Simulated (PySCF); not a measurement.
Computed shifts of a molecule C3H7BO2, PBE/pcSseg-1 (PySCF), GIAO, gas phase, atoms alike by connectivity averaged where their shifts nearly agree, in ppm (number of nuclei): ¹³C: 71.0 (1), 57.8 (1), 15.8 (1). ¹H: 4.58 (2), 4.14 (3), 1.87 (2). References: ¹³C against TMS (σ = 182.0 ppm); ¹⁷O against H2O (σ = 334.3 ppm); ¹¹B against BF3 (σ = 83.9 ppm); ¹H against TMS (σ = 31.49 ppm), references at their B3LYP-D3(BJ)/def2-TZVP geometries, non-relativistic. The structure is a stationary point at B3LYP-D3(BJ)/def2-SVP. Other conformers were not sampled.

### Question
Which structure fits?
A. COB1CCO1
B. CBOC(C)=O
C. COB(C)C=O
D. CB1OCCO1

### Answer
A, COB1CCO1
